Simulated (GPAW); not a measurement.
# Al2Se2 monolayer: work function by functional and basis, part 2 of 2

Wanted: work functions and dipole of Al2Se2 monolayer, with the cost of each level. Where a layer proves gapped, the work function hangs on where the smearing puts the Fermi level, and the band edges take its place.

GPAW 26.7.0; GPAW, PAW setups; layer in a repeated cell with vacuum, relaxation of atoms and in-plane cell (the session's first sound run).

So far, upper work function (eV): step 3 (plane waves, PBE) 4.80; step 4 (LDA) 5.06; step 5 (GPAW, PAW setups) 5.00.

### Step 6. Self-consistent run: xc = "vdW-DF2"

Level of this step: GPAW, PAW setups; slab in vacuum (GPAW).

The same geometry under vdW-DF2, to see how far the functional moves the levels against the vacuum (the van der Waals functionals take revPBE setups).

Contents of run.py:

```python
import json
import numpy as np
from ase import Atoms
from gpaw import GPAW, PW

slab = Atoms(
    ['Se', 'Al', 'Al', 'Se'],
    positions=[
        [-0.00000, 2.18037, 9.00000],
        [0.00000, 0.00000, 10.16727],
        [0.00000, -0.00000, 12.75082],
        [-0.00000, 2.18037, 13.91808]],
    cell=[[3.77651, -0.0, 0.0], [-1.88825, 3.27055, 0.0], [0.0, 0.0, 22.9181]],
    pbc=[True, True, False])

slab.calc = GPAW(mode=PW(400), xc='vdW-DF2', kpts={'size': (9, 9, 1), 'gamma': True},
                 occupations={'name': 'fermi-dirac', 'width': 0.05}, nbands='200%',
                 convergence={'density': 1e-05}, maxiter=200,
                 poissonsolver={'dipolelayer': 'xy'},
                 symmetry={'tolerance': 1e-3}, txt='slab.txt')
result = {}
energy = slab.get_potential_energy()
fermi = slab.calc.get_fermi_level()
v = slab.calc.get_electrostatic_potential().mean((0, 1)) - fermi
n = slab.calc.get_pseudo_density().mean((0, 1))
L = slab.cell[2, 2]
z = np.arange(len(v)) * L / len(v)
low, high = slab.positions[:, 2].min(), slab.positions[:, 2].max()
below, above = np.interp([low - 6.8, high + 6.8], z, v)
slopes = [np.interp(x, z, np.gradient(v, z)) for x in (low - 6.8, high + 6.8)]
eps = np.array([[slab.calc.get_eigenvalues(k, s) for k in range(len(slab.calc.get_ibz_k_points()))]
                for s in range(slab.calc.get_number_of_spins())]) - fermi
top, bottom = eps[eps < 0].max(), eps[eps > 0].min()
dipole = slab.get_dipole_moment()[2]
print(f'energy {energy:.4f} eV, Fermi level {fermi:.4f} eV, dipole {dipole:.5f} e A')
print(f'potential 6.8 A off the faces, from the Fermi level: lower {below:.4f} eV, upper {above:.4f} eV')
print(f'slope of the potential there: lower {slopes[0]:.5f}, upper {slopes[1]:.5f} eV/A')
print(f'nearest levels on the mesh: {top:.4f} and {bottom:.4f} eV')
print('magnetic moment', round(slab.get_magnetic_moment(), 3))
result.update(energy=energy, fermi=fermi, dipole=dipole, below=below, above=above, slopes=slopes, edges=[top, bottom],
              z=z.tolist(), v=v.tolist(), n=n.tolist(), positions=slab.positions.tolist(),
              forces=slab.get_forces(apply_constraint=False).tolist(), moments=slab.get_magnetic_moments().tolist())
json.dump(result, open('result.json', 'w'))
```

Started as:

```console
$ OMP_NUM_THREADS=1 OPENBLAS_NUM_THREADS=1 python run.py
```

Log:

```text
energy -193.2058 eV, Fermi level -1.7294 eV, dipole -0.00002 e A
potential 6.8 A off the faces, from the Fermi level: lower 5.1771 eV, upper 5.1797 eV
slope of the potential there: lower -0.00004, upper 0.00004 eV/A
nearest levels on the mesh: -1.0688 and 1.0276 eV
magnetic moment 0.0
```

Elapsed: 25 s, on 1 thread of AMD EPYC 7B13 (Zen 3), shared host; peak memory 0.39 GiB.

This step gave:

* dipole along the normal: -2.50e-5 e·Å
* levels nearest the Fermi level on the mesh: -1.069, 1.028 eV from the Fermi level
* upper work function: 5.180 eV
* lower work function: 5.177 eV
* upper ionisation energy: 6.248 eV

Electrostatic potential energy of an electron (without an applied field's), less the Fermi level, planar mean against z:

z (Å), electrostatic potential energy of an electron (without an applied field's), less the Fermi level, planar mean (eV) and a bar from the least value:
```
        0        5.2 ##############################
        1        5.2 ##############################
        2        5.2 ##############################
        3        5.2 ##############################
        4        5.2 ##############################
        5        5.2 ##############################
        6        5.2 ##############################
        7        5.0 ##############################
        8        2.7 ###########################
        9      -16.0 
       10       -8.8 ##########
       11        0.1 #######################
       12       -0.6 ######################
       13       -8.4 ###########
       14      -15.3 #
       15        3.2 ###########################
       16        5.1 ##############################
       17        5.2 ##############################
       18        5.2 ##############################
       19        5.2 ##############################
       20        5.2 ##############################
       21        5.2 ##############################
       22        5.2 ##############################
```

The highest filled level lies 1.07 eV under the Fermi level, so the ionisation energy from the upper face is 5.180 + 1.07 = 6.248 eV, against 5.841 eV in the base run.

### Step 7. Self-consistent run: xc = "revPBE"

The same geometry under revPBE, to see how far the functional moves the levels against the vacuum.

Changes to run.py since step 6:

```diff
@@ -15,3 +15,3 @@
 
-slab.calc = GPAW(mode=PW(400), xc='vdW-DF2', kpts={'size': (9, 9, 1), 'gamma': True},
+slab.calc = GPAW(mode=PW(400), xc='revPBE', kpts={'size': (9, 9, 1), 'gamma': True},
                  occupations={'name': 'fermi-dirac', 'width': 0.05}, nbands='200%',
```

Log:

```text
energy -16.3827 eV, Fermi level -1.3772 eV, dipole -0.00002 e A
potential 6.8 A off the faces, from the Fermi level: lower 4.6907 eV, upper 4.6933 eV
slope of the potential there: lower -0.00002, upper 0.00002 eV/A
nearest levels on the mesh: -1.0643 and 1.0142 eV
magnetic moment 0.0
```

Elapsed: 16 s, on 1 thread; peak memory 0.21 GiB.

This step gave:

| Property | Result |
| --- | --- |
| dipole along the normal | -2.44e-5 e·Å |
| levels nearest the Fermi level on the mesh | -1.064, 1.014 eV from the Fermi level |
| upper work function | 4.693 eV |
| lower work function | 4.691 eV |
| upper ionisation energy | 5.758 eV |

The highest filled level lies 1.06 eV under the Fermi level, so the ionisation energy from the upper face is 4.693 + 1.06 = 5.758 eV, against 5.841 eV in the base run.

### Step 8. Self-consistent run: xc = "RPBE"

The same geometry under RPBE, to see how far the functional moves the levels against the vacuum.

Changes to run.py since step 7:

```diff
@@ -15,3 +15,3 @@
 
-slab.calc = GPAW(mode=PW(400), xc='revPBE', kpts={'size': (9, 9, 1), 'gamma': True},
+slab.calc = GPAW(mode=PW(400), xc='RPBE', kpts={'size': (9, 9, 1), 'gamma': True},
                  occupations={'name': 'fermi-dirac', 'width': 0.05}, nbands='200%',
```

Log:

```text
energy -16.2632 eV, Fermi level -1.3641 eV, dipole -0.00002 e A
potential 6.8 A off the faces, from the Fermi level: lower 4.6868 eV, upper 4.6894 eV
slope of the potential there: lower -0.00002, upper 0.00002 eV/A
nearest levels on the mesh: -1.0757 and 1.0181 eV
magnetic moment 0.0
```

Wall time 16 s (1 thread); peak memory 0.2 GiB.

This step gave:

```
dipole along the normal                    : -2.46e-5 e·Å
levels nearest the Fermi level on the mesh : -1.076, 1.018 eV from the Fermi level
upper work function                        : 4.689 eV
lower work function                        : 4.687 eV
upper ionisation energy                    : 5.765 eV
```

Table of electrostatic potential energy of an electron (without an applied field's), less the Fermi level, planar mean by z:

```
z (Å)  electrostatic potential energy of an electron (without an applied field's), less the Fermi level, planar mean (eV)
    0                                                                                                                4.69
    1                                                                                                                4.69
    2                                                                                                                4.69
    3                                                                                                                4.69
    4                                                                                                                4.69
    5                                                                                                                4.69
    6                                                                                                                4.68
    7                                                                                                                4.57
    8                                                                                                                2.44
    9                                                                                                               -16.2
   10                                                                                                               -8.85
   11                                                                                                               0.171
   12                                                                                                              -0.537
   13                                                                                                               -8.53
   14                                                                                                               -15.4
   15                                                                                                                2.92
   16                                                                                                                4.59
   17                                                                                                                4.68
   18                                                                                                                4.69
   19                                                                                                                4.69
   20                                                                                                                4.69
   21                                                                                                                4.69
   22                                                                                                                4.69
```

The highest filled level lies 1.08 eV under the Fermi level, so the ionisation energy from the upper face is 4.689 + 1.08 = 5.765 eV, against 5.841 eV in the base run.

### Step 9. Real-space grid: mode = "fd"

A real-space grid is a second complete basis, so it checks the plane-wave result.

Changes to run.py since step 8:

```diff
@@ -3,3 +3,3 @@
 from ase import Atoms
-from gpaw import GPAW, PW
+from gpaw import GPAW
 
@@ -15,3 +15,3 @@
 
-slab.calc = GPAW(mode=PW(400), xc='RPBE', kpts={'size': (9, 9, 1), 'gamma': True},
+slab.calc = GPAW(mode='fd', h=0.18, xc='PBE', kpts={'size': (9, 9, 1), 'gamma': True},
                  occupations={'name': 'fermi-dirac', 'width': 0.05}, nbands='200%',
```

Log:

```text
energy -17.2770 eV, Fermi level -4.7948 eV, dipole -0.00018 e A
potential 6.8 A off the faces, from the Fermi level: lower 4.7935 eV, upper 4.7961 eV
slope of the potential there: lower -0.00000, upper 0.00000 eV/A
nearest levels on the mesh: -1.0439 and 0.9957 eV
magnetic moment 0.0
```

It took 63 s on 1 thread; peak memory 0.5 GiB.

This step gave:

```
dipole along the normal                    : -1.82e-4 e·Å
levels nearest the Fermi level on the mesh : -1.044, 0.9957 eV from the Fermi level
upper work function                        : 4.796 eV
lower work function                        : 4.793 eV
upper ionisation energy                    : 5.840 eV
```

The highest filled level lies 1.04 eV under the Fermi level, so the ionisation energy from the upper face is 4.796 + 1.04 = 5.840 eV, against 5.841 eV in the base run.

### Step 10. Atomic orbitals: mode = "lcao"

Atom-centred orbitals end a few angstrom from the surface, which tests how much the density's tail matters.

Changes to run.py since step 9:

```diff
@@ -15,4 +15,4 @@
 
-slab.calc = GPAW(mode='fd', h=0.18, xc='PBE', kpts={'size': (9, 9, 1), 'gamma': True},
-                 occupations={'name': 'fermi-dirac', 'width': 0.05}, nbands='200%',
+slab.calc = GPAW(mode='lcao', basis='dzp', h=0.18, xc='PBE', kpts={'size': (9, 9, 1), 'gamma': True},
+                 occupations={'name': 'fermi-dirac', 'width': 0.05}, nbands='120%',
                  convergence={'density': 1e-05}, maxiter=200,
```

Log:

```text
energy -16.7541 eV, Fermi level -4.5396 eV, dipole -0.00018 e A
potential 6.8 A off the faces, from the Fermi level: lower 4.5383 eV, upper 4.5409 eV
slope of the potential there: lower 0.00000, upper 0.00000 eV/A
nearest levels on the mesh: -1.0388 and 0.9933 eV
magnetic moment 0.0
```

Run time: 77 s. Hardware: 1 thread; peak memory 0.32 GiB.

This step gave:

```
levels nearest the Fermi level on the mesh : -1.039, 0.9933 eV from the Fermi level
upper work function                        : 4.541 eV
lower work function                        : 4.538 eV
upper ionisation energy                    : 5.580 eV
```

The highest filled level lies 1.04 eV under the Fermi level, so the ionisation energy from the upper face is 4.541 + 1.04 = 5.580 eV, against 5.841 eV in the base run.

### Step 11. All levels side by side

Times are for 1 thread of AMD EPYC 7B13 (Zen 3), shared host. The series side by side:

```
no.         run  upper ionisation energy (eV)  time  memory (GiB)
  1          pw                         5.841  16 s          0.21
  2         LDA                         6.057  17 s           0.2
  3  optPBE vdW                         6.082  25 s          0.38
  4     vdW DF2                         6.248  25 s          0.39
  5      revPBE                         5.758  16 s          0.21
  6        RPBE                         5.765  16 s           0.2
  7          fd                         5.840  63 s           0.5
  8        lcao                         5.580  77 s          0.32
```

### Step 12. Side by side

Results and costs are gathered.

This step: comparison of work functions, dipole and cost (GPAW 26.7.0).

Ladder, by row:

| step | code | work function, upper (eV) | work function, lower (eV) | dipole (e Å) | wall time (s) | peak memory (GiB) | threads |
| --- | --- | --- | --- | --- | --- | --- | --- |
| pw | GPAW | 4.805 | 4.802 | -2.39e-5 | 15.8 | 0.21 | 1 |
| LDA | GPAW | 5.059 | 5.056 | -2.15e-5 | 16.53 | 0.2 | 1 |
| optPBE-vdW | GPAW | 5.003 | 5 | -2.45e-5 | 24.63 | 0.38 | 1 |
| vdW-DF2 | GPAW | 5.18 | 5.177 | -2.50e-5 | 24.85 | 0.39 | 1 |
| revPBE | GPAW | 4.693 | 4.691 | -2.44e-5 | 15.92 | 0.21 | 1 |
| RPBE | GPAW | 4.689 | 4.687 | -2.46e-5 | 15.9 | 0.2 | 1 |
| fd | GPAW | 4.796 | 4.793 | -1.82e-4 | 62.63 | 0.5 | 1 |
| lcao | GPAW | 4.541 | 4.538 | -1.82e-4 | 76.86 | 0.32 | 1 |

### Step 13. What came out

| Property | Result |
| --- | --- |
| work function, both faces (Fermi level placed in the gap by the smearing) | 4.80 eV |
| ionisation energy from the upper face (highest filled level on the mesh) | 5.84 eV |
| electron affinity from the upper face (lowest empty Kohn-Sham level on the mesh) | 3.80 eV |
| dipole along the normal | -2.4e-5 e Å, near the numerical noise |

With plane waves and PBE the ionisation energy from the upper face is 5.84 eV and the Kohn-Sham electron affinity 3.80 eV. The levels nearest the Fermi level on the mesh lie 2.04 eV apart, so the slab is gapped there: the smearing puts the Fermi level inside the gap, and from either face the ionisation energy is the work function plus 1.0 eV. Both are Kohn-Sham levels on the mesh, and semilocal gaps are too small, so the affinity tends to come out too large and the ionisation energy too small. Work functions of a gapped slab move with the place of the Fermi level in the gap; over the runs without a planted fault the highest filled level on the mesh lies 5.58 (lcao) to 6.25 eV (vdW-DF2) under the upper vacuum level. The layer's cell and atoms come from the relaxation; spin-orbit coupling and temperature are left out.

[Logs are printed without paths, hosts, clocks, repeated set-up lines and the standing remarks that a program may print on its own settings, such as how far it seeks lower states.]

[Hosts, paths, dates, database ids (printed as entryN), source tags and the programs' standing remarks are cut or masked in the printed files.]
